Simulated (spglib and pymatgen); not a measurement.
## Sr2SmBiO6: a form to analyse

Space group P2₁/c (No. 14); a = 5.9801 Å, b = 6.1693 Å, c = 10.4457 Å, α = γ = 90.00°, β = 124.90°

| atom | site | symmetry | x | y | z |
|---|---|---|---|---|---|
| Sr | 4e | 1 | 0.2395 | 0.4519 | 0.2527 |
| Sm | 2d | -1 | 0.5000 | 0.0000 | 0.5000 |
| Bi | 2a | -1 | 0.0000 | 0.0000 | 0.0000 |
| O | 4e | 1 | 0.3389 | 0.0419 | 0.2394 |
| O | 4e | 1 | 0.1352 | 0.2152 | 0.4430 |
| O | 4e | 1 | 0.7592 | 0.1944 | 0.0484 |

Task: Which lines does a powder of this crystal give with Cu Kα radiation (λ = 1.54184 Å)?

Result: Simulated powder pattern, Cu Kα, λ = 1.54184 Å (kinematic, ideal powder, no thermal factors, no anomalous dispersion; the 30 strongest lines at most, above 1 %, up to 2θ = 90°):

| 2θ (°) | I/Imax (%) | hkl |
|---|---|---|
| 17.72 | 5.8 | (011) |
| 20.69 | 42 | (-1 1 1) |
| 20.74 | 19 | (002) |
| 28.95 | 48 | (020) |
| 29.45 | 100 | (111) |
| 29.46 | 100 | (-1 1 3) |
| 29.88 | 47 | (-2 0 2) |
| 42.09 | 48 | (-2 2 2) |
| 42.19 | 26 | (004) |
| 46.71 | 9.2 | (-1 3 1) |
| 47.36 | 5.9 | (220) |
| 47.37 | 7.0 | (-2 2 4) |
| 51.61 | 18 | (131) |
| 51.62 | 19 | (-1 3 3) |
| 51.98 | 23 | (024) |
| 52.55 | 12 | (202) |
| 52.57 | 11 | (-2 0 6) |
| 52.77 | 23 | (-3 1 1) |
| 52.79 | 24 | (-3 1 5) |
| 61.11 | 14 | (222) |
| 61.13 | 14 | (-2 2 6) |
| 62.08 | 6.8 | (-4 0 4) |
| 68.45 | 6.3 | (-2 4 2) |
| 69.20 | 7.4 | (-3 3 1) |
| 69.21 | 7.2 | (-3 3 5) |
| 69.35 | 9.3 | (115) |
| 69.37 | 9.3 | (-1 1 7) |
| 69.92 | 7.6 | (-4 2 4) |
| 85.05 | 6.0 | (-3 1 9) |
| 85.80 | 5.9 | (-5 1 3) |

Coordinates from mp-1208755 of the Materials Project (computed, not measured). By spglib and pymatgen, symprec 0.01 Å.
